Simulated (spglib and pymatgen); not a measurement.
# Tl2Ge2Se5 in C2/c

Space group C2/c (No. 15); a = 15.836 Å, b = 15.762 Å, c = 9.126 Å, α = γ = 90.00°, β = 106.83°

```csv
atom,site,symmetry,x,y,z
Tl,8f,1,0.1731,0.3712,0.4023
Tl,8f,1,0.1401,0.0610,0.0956
Ge,8f,1,0.3936,0.1272,0.0901
Ge,8f,1,0.0669,0.2025,0.6091
Se,8f,1,0.3190,0.2129,0.2309
Se,8f,1,0.0454,0.2836,0.0635
Se,8f,1,0.2137,0.4542,0.0748
Se,8f,1,0.1218,0.1220,0.4495
Se,4e,2,0.0000,0.1078,0.7500
Se,4e,2,0.0000,0.5349,0.2500
```

### Question
Do the factor-group analysis of the Γ-point phonons.

### Answer
Point group 2/m, 36 atoms in the primitive cell, 108 modes. Γ = 26Ag + 28Bg + 26Au + 28Bu. Acoustic: Au + 2Bu. IR active: 25Au + 26Bu. Raman active: 26Ag + 28Bg. Silent: none. (Labels as in phonopy's character tables, standard setting.)

### Question
Which tensor components does the point group allow?

### Answer
Point group: 2/m
Centre of inversion: yes
Chiral (Sohncke) group: no
Spontaneous polarisation: forbidden
Dielectric tensor: 4 independent; non-zero ε11, ε22, ε33, ε13
Piezoelectric tensor: all zero
Elastic tensor: 13 independent; non-zero C11, C12, C13, C15, C22, C23, C25, C33, C35, C44, C46, C55, C66

(Cartesian frame: b along y, a along x; Voigt indices.)

Coordinates from mp-540818 of the Materials Project (computed, not measured). By spglib and pymatgen, symprec 0.01 Å.
